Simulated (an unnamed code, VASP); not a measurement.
**Cross-check of Pb2C between VASP and the unnamed code**

Wanted: the spread between two codes on one cell, functional and k mesh. The cell is generated by rule, not measured, and may not be a known phase. The cell is taken from a series of runs on this material, whose earlier steps may have relaxed, scaled, displaced or heated it; both programs get it as it stands.

Method: plane waves, with VASP 6.6.1 beside it; PBEsol, in the unnamed code.

The structure was built from a prototype and need not be the compound's stable phase.

## Step 1: Set-up

The structure is tetragonal, space group P4_2/nmc (No. 137). The conventional cell has a = 3.650 Å, b = 3.650 Å, c = 10.588 Å, α = 90.00°, β = 90.00°, γ = 90.00°. C has 4 Pb at 2.29 Å nearest. Pb has 2 C at 2.29 Å nearest. Farther neighbours are not listed.

## Step 2: VASP: relaxation of cell and atoms, PBEsol

The relaxed volume is the usual yardstick between codes: in a stiff, nearly cubic crystal its relative difference is about their pressure difference at one cell divided by the bulk modulus.

Lines of VASP's logs that name or quote its potential files are left out.

Contents of INCAR:

```
SYSTEM = Pb2C
PREC = Accurate
ENCUT = 600
EDIFF = 1E-07
NELM = 120
ISMEAR = 1
SIGMA = 0.2
LREAL = .FALSE.
ALGO = Normal
GGA = PS
NBANDS = 39
LORBIT = 11
LWAVE = .FALSE.
LCHARG = .FALSE.
ISIF = 3
IBRION = 2
NSW = 80
EDIFFG = -0.005
LASPH = .TRUE.
GGA_COMPAT = .FALSE.
NELMIN = 4
KPAR = 2
```

Contents of POSCAR:

```
Pb2C
1.0
    3.6495880000      0.0000000000      0.0000000000
    0.0000000000      3.6495880000      0.0000000000
    0.0000000000      0.0000000000     10.5884980000
C Pb
2 4
Direct
    0.0000000000      0.0000000000      0.0000000000
    0.5000000000      0.5000000000      0.5000000000
    0.0000000000      0.5000000000      0.6310573983
    0.5000000000      0.0000000000      0.3689426017
    0.0000000000      0.5000000000      0.1310573983
    0.5000000000      0.0000000000      0.8689426017
```

Contents of KPOINTS:

```
Automatic mesh
0
Gamma
10 10 4
0 0 0
```

The projector-augmented-wave data sets are C and Pb_d (PBE family, release 64).

Command:

```
> mpirun -np 2 vasp_std
```

Numbers of over 12 decimals in the logs are rounded to 6 here.

Output:

```text
[banner, memory and clock lines left out]
running    2 mpi-ranks, on    1 nodes
 distrk:  each k-point on    1 cores,    2 groups
 distr:  one band on    1 cores,    1 groups

 POSCAR found type information on POSCAR C Pb
 POSCAR found :  2 types and       6 ions
|                                                                             |
|               ----> ADVICE to this user running VASP <----                  |
|                                                                             |
|     You enforced a specific xc type in the INCAR file but a different       |
|     [... a line on the potential file left out ...]
|     I HOPE YOU KNOW WHAT YOU ARE DOING!                                     |
|                                                                             |

 LDA part: xc-table for (Slater+PW92), standard interpolation
 POSCAR, INCAR and KPOINTS ok, starting setup
 FFT: planning ... GRIDC
 FFT: planning ... GRID_SOFT
 FFT: planning ... GRID
 WAVECAR not read
 entering main loop
       N       E                     dE             d eps       ncg     rms          rms(c)
DAV:   1     0.803357430518E+03    0.80336E+03   -0.33373E+04  4914   0.216E+03
DAV:   2     0.658692207920E+02   -0.73749E+03   -0.72166E+03  4928   0.551E+02
DAV:   3    -0.264329894467E+02   -0.92302E+02   -0.88641E+02  6146   0.227E+02
DAV:   4    -0.327677794987E+02   -0.63348E+01   -0.62362E+01  6346   0.566E+01
DAV:   5    -0.329307703567E+02   -0.16299E+00   -0.16286E+00  6243   0.939E+00    0.102E+01
DAV:   6    -0.287872382700E+02    0.41435E+01   -0.22320E+01  7964   0.280E+01    0.368E+00
DAV:   7    -0.287198352074E+02    0.67403E-01   -0.40256E+00  5223   0.910E+00    0.253E+00
DAV:   8    -0.286841097361E+02    0.35725E-01   -0.69751E-01  7458   0.326E+00    0.110E+00
DAV:   9    -0.286703281096E+02    0.13782E-01   -0.63710E-02  6892   0.180E+00    0.228E-01
DAV:  10    -0.286690063621E+02    0.13217E-02   -0.10019E-02  6625   0.891E-01    0.125E-01
DAV:  11    -0.286692485346E+02   -0.24217E-03   -0.23726E-03  6287   0.224E-01    0.161E-01
DAV:  12    -0.286699689106E+02   -0.72038E-03   -0.10991E-03  7710   0.137E-01    0.317E-01
DAV:  13    -0.286691746152E+02    0.79430E-03   -0.50280E-03  7144   0.317E-01    0.128E-01
DAV:  14    -0.286691305105E+02    0.44105E-04   -0.33079E-04  6019   0.115E-01    0.620E-02
DAV:  15    -0.286691220032E+02    0.85073E-05   -0.18306E-05  6506   0.240E-02    0.511E-02
DAV:  16    -0.286691160522E+02    0.59511E-05   -0.28330E-06  6371   0.992E-03    0.368E-02
DAV:  17    -0.286691037390E+02    0.12313E-04   -0.39515E-05  7348   0.281E-02    0.518E-03
DAV:  18    -0.286691041231E+02   -0.38408E-06   -0.21387E-06  5741   0.109E-02    0.132E-03
DAV:  19    -0.286691040451E+02    0.77916E-07   -0.15673E-07  4168   0.254E-03
   1 F= -.28669104E+02 E0= -.28669133E+02  d E =-.286691E+02
[...]
2 F= -.28670364E+02 E0= -.28670393E+02  d E =-.126015E-02
[...]
3 F= -.28670432E+02 E0= -.28670461E+02  d E =-.132839E-02
[...]
4 F= -.28670698E+02 E0= -.28670738E+02  d E =-.265733E-03
[...]
5 F= -.28670706E+02 E0= -.28670744E+02  d E =-.273418E-03
[...]
6 F= -.28670758E+02 E0= -.28670807E+02  d E =-.523092E-04
 trial-energy change:   -0.000052  1 .order   -0.000055   -0.000065   -0.000045
 step:   3.4973(harm=  3.4973)  dis= 0.00266  next Energy=   -28.670813 (dE=-0.107E-03)
 bond charge predicted
       N       E                     dE             d eps       ncg     rms          rms(c)
DAV:   1    -0.286719231059E+02   -0.11650E-02   -0.14470E-01  7652   0.281E+00    0.180E-01
DAV:   2    -0.286709890754E+02    0.93403E-03   -0.32506E-03  6205   0.740E-01    0.727E-02
DAV:   3    -0.286708092016E+02    0.17987E-03   -0.80672E-04  6674   0.347E-01    0.166E-02
DAV:   4    -0.286708134912E+02   -0.42896E-05   -0.92432E-05  6244   0.797E-02    0.679E-03
DAV:   5    -0.286708133422E+02    0.14903E-06   -0.85344E-06  6103   0.229E-02    0.374E-03
DAV:   6    -0.286708138392E+02   -0.49702E-06   -0.30347E-06  5925   0.831E-03    0.175E-03
DAV:   7    -0.286708138652E+02   -0.25942E-07   -0.31146E-07  3984   0.624E-03
   7 F= -.28670814E+02 E0= -.28670889E+02  d E =-.108011E-03
 curvature:  -2.01 expect dE=-0.367E-05 dE for cont linesearch -0.112E-05
 trial: gam=-0.11170 g(F)=  0.249E-06 g(S)=  0.157E-05 ort = 0.625E-05 (trialstep = 0.154E+01)
 search vector abs. value=  0.130E-05
 reached required accuracy - stopping structural energy minimisation
```

Parts of OUTCAR (step 2):

```text
ion  position               nearest neighbor table
   1  0.000  0.000  0.000-   5 2.29   6 2.29   5 2.29   6 2.29
   2  0.500  0.500  0.500-   3 2.29   4 2.29   4 2.29   3 2.29
   3  0.000  0.500  0.631-   2 2.29   2 2.29   6 3.61   6 3.61   6 3.61   6 3.61   4 3.79   4 3.79
                             4 3.79   4 3.79
   4  0.500  0.000  0.369-   2 2.29   2 2.29   5 3.61   5 3.61   5 3.61   5 3.61   3 3.79   3 3.79
                             3 3.79   3 3.79
   5  0.000  0.500  0.131-   1 2.29   1 2.29   4 3.61   4 3.61   4 3.61   4 3.61   6 3.79   6 3.79
                             6 3.79   6 3.79
   6  0.500  0.000  0.869-   1 2.29   1 2.29   3 3.61   3 3.61   3 3.61   3 3.61   5 3.79   5 3.79
                             5 3.79   5 3.79

  LATTYP: Found a simple tetragonal cell.
 ALAT       =     3.6495880000
 C/A-ratio  =     2.9012858438

 Subroutine GETGRP returns: Found 16 space group operations
 (whereof  8 operations were pure point group operations)

The static configuration has the point symmetry D_2d.
 The point group associated with its full space group is D_4h.

 Found     63 irreducible k-points:

   k-points           NKPTS =     63   k-points in BZ     NKDIM =     63   number of bands    NBANDS=     39

   dimension x,y,z NGX =    30 NGY =   30 NGZ =   90
   dimension x,y,z NGXF=    60 NGYF=   60 NGZF=  180

   ENCUT  =  600.0 eV  44.10 Ry    6.64 a.u.   7.29  7.29 21.15*2*pi/ulx,y,z

   NELECT =      64.0000    total number of electrons

 k-points in reciprocal lattice and weights: Automatic mesh
   0.00000000  0.00000000  0.00000000       0.003
   0.10000000  0.00000000  0.00000000       0.010
   0.20000000  0.00000000  0.00000000       0.010
   0.30000000  0.00000000  0.00000000       0.010
   0.40000000  0.00000000  0.00000000       0.010
   0.50000000  0.00000000  0.00000000       0.005
   0.10000000  0.10000000  0.00000000       0.010
   0.20000000  0.10000000  0.00000000       0.020
   0.30000000  0.10000000  0.00000000       0.020
[...]
0.50000000  0.40000000  0.50000000       0.010
   0.50000000  0.50000000  0.50000000       0.003

 average (electrostatic) potential at core
       1 -48.5589       2 -48.5589       3 -90.5373       4 -90.5373       5 -90.5373
       6 -90.5373

 E-fermi :   6.2083

 k-point     1 :       0.0000    0.0000    0.0000
  band No.  band energies     occupation
    ...
     27       4.5975      2.00000
     28       4.5975      2.00000
     29       4.9773      2.00000
     30       4.9773      2.00000
     31       5.6032      2.00016
     32       7.5634     -0.00000
     33       7.9932     -0.00000
     34       9.3769     -0.00000
     35       9.4926     -0.00000
     36       9.4926     -0.00000
    ...

 k-point     2 :       0.1000    0.0000    0.0000
  band No.  band energies     occupation
    ...
     27       4.2659      2.00000
     28       4.6637      2.00000
     29       4.6857      2.00000
     30       5.0223      2.00000
     31       5.7142      2.00264
     32       7.5356     -0.00000
     33       7.9664     -0.00000
     34       8.5823     -0.00000
     35       9.5883     -0.00000
     36       9.7155     -0.00000
    ...

 k-point     3 :       0.2000    0.0000    0.0000
  band No.  band energies     occupation
    ...
     27       3.2381      2.00000
     28       4.5719      2.00000
     29       4.8446      2.00000
     30       5.1430      2.00000
     31       5.6536      2.00063
     32       6.3852     -0.01720
     33       8.0467     -0.00000
     34       8.5060     -0.00000
     35       9.4704     -0.00000
     36       9.8518     -0.00000
    ...

  Total       -0.0091700     -0.0091700     -0.0052206      0.0000000      0.0000000      0.0000000
  in kB       -0.1042763     -0.1042763     -0.0593651      0.0000000      0.0000000      0.0000000
  external PRESSURE =      -0.0893059 kB  Pullay stress =       0.0000000 kB

  energy-cutoff  :      600.00
  volume of cell :      140.90
      direct lattice vectors                 reciprocal lattice vectors
     3.660481626  0.000000000  0.000000000     0.273188094  0.000000000 -0.000000000
     0.000000000  3.660481626  0.000000000     0.000000000  0.273188094  0.000000000
     0.000000000  0.000000000 10.515243807    -0.000000000  0.000000000  0.095100030

 POSITION                                       TOTAL-FORCE (eV/Angst)
 -----------------------------------------------------------------------------------
      0.00000      0.00000      0.00000         0.000000      0.000000      0.000000
      1.83024      1.83024      5.25762         0.000000     -0.000000      0.000000
      0.00000      1.83024      6.63697         0.000000     -0.000000      0.001137
      1.83024      0.00000      3.87828        -0.000000      0.000000     -0.001137
      0.00000      1.83024      1.37935         0.000000      0.000000      0.001137
      1.83024      0.00000      9.13590        -0.000000      0.000000     -0.001137
 -----------------------------------------------------------------------------------
    total drift:                                0.000000      0.000000      0.000000

  FREE ENERGIE OF THE ION-ELECTRON SYSTEM (eV)
  ---------------------------------------------------
  free  energy   TOTEN  =       -28.6708138652 eV

  energy  without entropy=      -28.6710386443  energy(sigma->0) =      -28.67088879

 reached required accuracy - stopping structural energy minimisation

 total charge
# of ion       s       p       d       tot
------------------------------------------
    1        0.898   1.342   0.000   2.240
    2        0.898   1.342   0.000   2.240
    3        1.325   0.843   9.841  12.010
    4        1.325   0.843   9.841  12.010
    5        1.325   0.843   9.841  12.010
    6        1.325   0.843   9.841  12.010
--------------------------------------------------
tot          7.096   6.058  39.366  52.521

[... 3 further parts left out ...]
```

The run keeps the 16 symmetry operations of its start, so it cannot find a distortion of lower symmetry.

(Part 1 of 2 ends here.)

[Lines on the potential files, build, host, timing and source positions are cut from VASP's logs without a mark.]

[Logs are printed without paths, hosts, clocks, repeated set-up lines and the standing remarks that a program may print on its own settings, such as how far it seeks lower states.]

[Hosts, paths, dates, database ids (printed as entryN), source tags and the programs' standing remarks are cut or masked in the printed files.]

[VASP runs that did not converge can be left out without a line of their own.]
